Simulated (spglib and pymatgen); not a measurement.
A powder of Ta5GeB2 is tetragonal.

Simulated powder pattern, Cu Kα, λ = 1.54184 Å (kinematic, ideal powder, no thermal factors, no anomalous dispersion; the 18 strongest lines at most, above 1 %, up to 2θ = 90°):

```csv
2θ (°),I/Imax (%)
25.31,11
30.78,19
32.94,86
37.03,48
39.76,100
40.81,19
42.48,66
45.89,59
51.10,11
61.68,15
64.12,10
65.38,29
66.17,21
68.11,17
71.82,36
82.38,18
87.03,14
87.75,12
```

### Question
What lattice and cell parameters give these lines?

### Answer
Centring I, a = 6.2533 Å, b = 6.2533 Å, c = 11.6190 Å, α = 90.00°, β = 90.00°, γ = 90.00°. Lines: 25.31° (112), 30.78° (004), 32.94° (211), 37.03° (114), 39.76° (213), 40.81° (220), 42.48° (204), 45.89° (310), 51.10° (215), 61.68° (411), 64.12° (008), 65.38° (217), 66.17° (413), 68.11° (404), 71.82° (334), 82.38° (318), 87.03° (417), 87.75° (523). The structure behind the pattern has space group I4/mcm (No. 140); the lines alone need not fix it.

The structure is the DFT-relaxed one (GGA, GGA+U or r2SCAN) of Materials Project entry mp-1105309. (spglib and pymatgen; tolerance 0.01 Å.)
